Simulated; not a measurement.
System: disilene, Si₂H₄, charge 0, multiplicity 1. 
Coordinates optimised at B3LYP-D3(BJ)/def2-TZVP:
```
Si
H 1 1.4783
H 1 1.4783 2 112.59
Si 1 2.1589 2 119.22 3 -147.00
H 4 1.4783 1 119.22 2 180.00
H 4 1.4783 5 112.59 1 -147.00
```
Charge 0, spin multiplicity 1.

Basis-set convergence of Hartree-Fock and MP2 correlation energies (hartree) with the program. Cores are frozen in the correlated levels unless marked. Spin-orbit coupling is left out. Non-relativistic.

The Hartree-Fock reference is unstable (checked in the largest basis), which strains HF and MP2. 

| basis | functions | E(HF) | E(corr, MP2) |
|---|---|---|---|
| aug-cc-pV(D+d)Z | 100 | -580.12340 | -0.21010 |
| aug-cc-pV(T+d)Z | 202 | ___ | ___ |

Q: Complete the blanks.

A: 
- aug-cc-pV(T+d)Z, E(HF): -580.14400
- aug-cc-pV(T+d)Z, E(corr, MP2): -0.25072
